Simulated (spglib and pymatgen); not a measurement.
**BiH(SeO₃)₂ in Cc**

```cif
data_H4Bi4O24Se8
_chemical_formula_sum 'Bi4 H4 Se8 O24'
_space_group_name_H-M_alt 'Cc'
_space_group_IT_number 9
_space_group_name_Hall 'C -2yc'
_cell_length_a 5.71462
_cell_length_b 7.26714
_cell_length_c 16.45451
_cell_angle_alpha 90.000
_cell_angle_beta 90.202
_cell_angle_gamma 90.000
loop_
_atom_site_label
_atom_site_type_symbol
_atom_site_symmetry_multiplicity
_atom_site_Wyckoff_symbol
_atom_site_fract_x
_atom_site_fract_y
_atom_site_fract_z
_atom_site_occupancy
Bi1 Bi 4 a 0.22020 0.22190 0.91140 1
H1 H 4 a 0.21450 0.03910 0.12610 1
Se1 Se 4 a 0.23280 0.24240 0.56250 1
Se2 Se 4 a 0.23280 0.38140 0.29480 1
O1 O 4 a 0.00460 0.15360 0.50880 1
O2 O 4 a 0.47320 0.15450 0.51430 1
O3 O 4 a 0.22840 0.08590 0.64890 1
O4 O 4 a 0.48570 0.24900 0.80370 1
O5 O 4 a 0.24890 0.48020 0.39350 1
O6 O 4 a 0.44880 0.21810 0.31210 1
```

### Question
Decompose the zone-centre vibrations into irreducible representations and say which are IR or Raman active.

### Answer
Point group m, 20 atoms in the primitive cell, 60 modes. Γ = 30A' + 30A''. Acoustic: 2A' + A''. IR active: 28A' + 29A''. Raman active: 28A' + 29A''. Silent: none. (Labels as in phonopy's character tables, standard setting.)

Coordinates from mp-1106073 of the Materials Project (computed, not measured). Worked out with spglib and pymatgen to 0.01 Å.
